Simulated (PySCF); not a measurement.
Gas-phase reaction: N₂ + 3 SiH₂F = SiF₃NH₂ + SiN + SiH₄

Energies from PySCF, thermal terms from the rigid-rotor harmonic-oscillator model, ideal gas at 1 bar. † marks an energy on the PBE0/def2-TZVP geometry and frequencies. Open shells (unrestricted): SiH₂F (multiplicity 2), SiN (multiplicity 2); the rest are closed-shell singlets. B3LYP is the form with VWN-RPA correlation. SiH₂F, SiF₃NH₂: computed as isolated molecules; such fragments, hydroxides, amides, oligomers or adducts are transient or little studied in the gas.

LDA/def2-TZVP† gives ΔH°(298 K) = -313 kJ.

Q: What do BLYP/def2-TZVP†, PBE0/def2-SVP†, B3LYP/def2-TZVP† give?

A: BLYP/def2-TZVP†: -213 kJ; PBE0/def2-SVP†: -208 kJ; B3LYP/def2-TZVP†: -219 kJ. For scale, ΔH°(298 K) is -313 kJ at this level, -255 kJ at ωB97M-V/def2-TZVP†, and runs from -416 to -208 kJ over the 13 levels computed.
